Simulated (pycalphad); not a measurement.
Computed with pycalphad from the COST 507 light-alloy database (1999), at 1 atm. These are 1990s assessments: newer ones move some temperatures and phases. Amounts are mole fractions of atoms. Kinetics are ignored, which matters at the lower temperatures.

Question: Give the equilibrium state of Ti-15.4Ta (at.%) at 850 K.

Answer: 
```
T = 850.00 K, P = 101325 Pa, N = 1 mol of atoms
G = -37233 J/mol, H = 17280 J/mol, S = 64.13 J/(mol K)  (SER reference)
chemical potentials (J/mol): Ti -35574, Ta -46349
phase             fraction      x(Ti)      x(Ta)
HCP_A3              0.7775     0.9680     0.0320
BCC_A2              0.2225     0.4198     0.5802
```

Question: Give the equilibrium state of Ti-15.4Ta (at.%) at 2090 K.

Answer: liquid, fraction 0.598, with 12.4 Ta at.%; bcc, fraction 0.402, with 19.8 Ta at.%.

BCC_A2 is bcc; HCP_A3 is hcp.
